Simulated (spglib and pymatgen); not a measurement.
Space group Cmcm (No. 63); a = 4.070 Å, b = 15.301 Å, c = 10.472 Å, α = β = γ = 90.00°

```json
[
 {"atom": "Cs", "site": "4c", "symmetry": "m2m", "x": "0.0000", "y": "0.2598", "z": "0.2500"},
 {"atom": "Ce", "site": "4a", "symmetry": "2/m..", "x": "0.0000", "y": "0.0000", "z": "0.0000"},
 {"atom": "Cu", "site": "4c", "symmetry": "m2m", "x": "0.0000", "y": "0.5345", "z": "0.2500"},
 {"atom": "S", "site": "4c", "symmetry": "m2m", "x": "0.0000", "y": "0.0513", "z": "0.7500"},
 {"atom": "S", "site": "8f", "symmetry": "m..", "x": "0.0000", "y": "0.6129", "z": "0.0619"}
]
```

Q: Do the factor-group analysis of the Γ-point phonons.

A: Point group mmm, 12 atoms in the primitive cell, 36 modes. Γ = 5Ag + 4B1g + B2g + 5B3g + 2Au + 7B1u + 7B2u + 5B3u. Acoustic: B1u + B2u + B3u. IR active: 6B1u + 6B2u + 4B3u. Raman active: 5Ag + 4B1g + B2g + 5B3g. Silent: 2Au. (Labels as in phonopy's character tables, standard setting.)

Coordinates from mp-510569 of the Materials Project (computed, not measured). Worked out with spglib and pymatgen to 0.01 Å.
